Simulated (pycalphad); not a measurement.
Source of the numbers: pycalphad with the COST 507 light-alloy database (1999); pressure 1 atm. The data set is of 1999 and partly superseded. Kinetics are ignored, which matters at the lower temperatures.

## Al-1.372Mn-3.154Fe (wt.%): equilibrium cooling sequence

```json
[
 {"T (K)": "1011.6", "phases above": "liquid", "phases below": "AL13FE4 + liquid"},
 {"T (K)": "959.5", "phases above": "AL13FE4 + liquid", "phases below": "AL13FE4 + AL6MN + liquid"},
 {"T (K)": "927.5", "phases above": "AL13FE4 + AL6MN + liquid", "phases below": "AL13FE4 + AL6MN + fcc"},
 {"T (K)": "538.7", "phases above": "AL13FE4 + AL6MN + fcc", "phases below": "AL6MN + fcc"}
]
```

Changes were sought between steps of 75 K, so a narrower field can be missed.

Database names, with the compositions (at.%) that they take in these runs: AL13FE4: Al 76 Fe 21 Mn 1-3; AL6MN: Al 86 Fe 7-10 Mn 4-7.
